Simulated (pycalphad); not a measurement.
**Phase fractions of Mg-12.28Al-4.249Cu (wt.%)**

CALPHAD calculation (pycalphad, COST 507 light-alloy database (1999)), 1 atm. The database dates from 1999; later assessments differ in places, in temperatures and in the compounds included. Phase fractions are per mole of atoms. Diffusion is slow at the low end, where real alloys seldom reach equilibrium.

```
T (K)  LIQUID  HCP_A3  QPHASE    TAU  ALMG_GAMMA
-----  ------  ------  ------  -----  ----------
850     1.000       -       -      -           -
825     0.718   0.282       -      -           -
800     0.532   0.468       -      -           -
775     0.414   0.586       -      -           -
750     0.333   0.667       -      -           -
725     0.027   0.888   0.085      -           -
700         -   0.910   0.090      -           -
675         -   0.910   0.090      -           -
650         -   0.910   0.090      -           -
625         -   0.891   0.070  0.039           -
600         -   0.870   0.043  0.087           -
575         -   0.852   0.016  0.132           -
550         -   0.840       -  0.160           -
525         -   0.833       -  0.167           -
500         -   0.825       -  0.172       0.003
475         -   0.811       -  0.170       0.018
450         -   0.800       -  0.169       0.031
425         -   0.790       -  0.168       0.042
400         -   0.782       -  0.167       0.051
375         -   0.775       -  0.167       0.058
350         -   0.770       -  0.166       0.063
```

Database names, with the compositions (at.%) that they take in these runs: QPHASE: Al 44 Mg 37 Cu 19; TAU: Al 48-50 Mg 40-42 Cu 10; ALMG_GAMMA: Mg 59 Al 41. HCP_A3 is hcp.
